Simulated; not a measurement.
Energy landscape of H₂Ge, singlet: symmetric bend, bond length relaxed. Scanned: H-Ge-H angle. Other coordinates (Ge-H bond length) were minimised at B3LYP/def2-TZVP.

Methods: CCSD(T)/cc-pVDZ = CCSD(T) on RHF/cc-pVDZ, cores with 3d frozen run with an electronic-structure code; RKS-PBE0/cc-pVDZ = restricted PBE0/cc-pVDZ run with an electronic-structure code; RKS-PBE/cc-pVDZ = restricted PBE/cc-pVDZ; CCSDT(Q)/cc-pVDZ = CCSDT(Q) on RHF/cc-pVDZ, cores with 3d frozen; NEVPT2/cc-pVDZ = unnamed code with SC NEVPT2 on CASSCF(6,6)/cc-pVDZ, cores with 3d frozen; MRCISD+Q/cc-pVDZ = FIC MRCISD+Q on CASSCF(6,6)/cc-pVDZ, cores with 3d frozen; NEVPT4(SD)/cc-pVDZ = FIC NEVPT4(SD) on CASSCF(6,6)/cc-pVDZ, cores with 3d frozen; FCI/cc-pVDZ = full CI/cc-pVDZ, cores with 3d frozen.

Cost and accuracy over the 11 points of the scan, with FCI/cc-pVDZ as yardstick. Costs are rough ratios of core time on shared cores, each with its mean field (Kohn-Sham runs search longer for lower solutions than correlated ones do); the miss is the largest error against full CI of the profile after the mean shift, in eV.

Which of them comes closest to FCI/cc-pVDZ within 2 times the cost of the cheapest?

CCSD(T)/cc-pVDZ, 0.028 eV off at most.

```json
[
 {"level": "CCSD(T)/cc-pVDZ", "relative cost": "1", "largest error": "0.028"},
 {"level": "RKS-PBE0/cc-pVDZ", "relative cost": "1", "largest error": "0.089"},
 {"level": "RKS-PBE/cc-pVDZ", "relative cost": "1", "largest error": "0.112"},
 {"level": "CCSDT(Q)/cc-pVDZ", "relative cost": "3", "largest error": "0.001"},
 {"level": "NEVPT2/cc-pVDZ", "relative cost": "4", "largest error": "0.019"},
 {"level": "MRCISD+Q/cc-pVDZ", "relative cost": "4", "largest error": "0.011"},
 {"level": "NEVPT4(SD)/cc-pVDZ", "relative cost": "4", "largest error": "0.013"}
]
```

Costs within a factor of two of each other count as equal.

The scan ran from 180.0 to 60.0; beyond the range shown the relaxed coordinates jump or full CI changes its symmetry label.
